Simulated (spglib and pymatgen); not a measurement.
# CeMg$_{2}$ in Fd-3m

Space group Fd-3m, origin choice 1 (No. 227); a = b = c = 8.625 Å, α = β = γ = 90.00°

```csv
atom,site,symmetry,x,y,z
Ce,8a,-43m,0.0000,0.0000,0.0000
Mg,16d,.-3m,0.6250,0.6250,0.6250
```

All Mg atoms are moved by 0.15 Å along [110], the rest is kept.

**Question.** Give the symmetry of the changed crystal and its independent sites.

**Answer.** Orthorhombic, point group mm2 (order 4, from 48), Pearson symbol oI12. (No energy is implied.) Sites in one of the equivalent settings:

Space group Ima2 (No. 46); a = 6.099 Å, b = 8.625 Å, c = 6.099 Å, α = 90.00°, β = 90.00°, γ = 90.00°

| atom | site | symmetry | x | y | z |
|---|---|---|---|---|---|
| Ce | 4b | m.. | 0.2500 | 0.1250 | 0.2500 |
| Mg | 4b | m.. | 0.2500 | 0.7500 | 0.0246 |
| Mg | 4a | ..2 | 0.0000 | 0.0000 | 0.7746 |

Coordinates from mp-21419 of the Materials Project (computed, not measured). By spglib and pymatgen, symprec 0.01 Å.
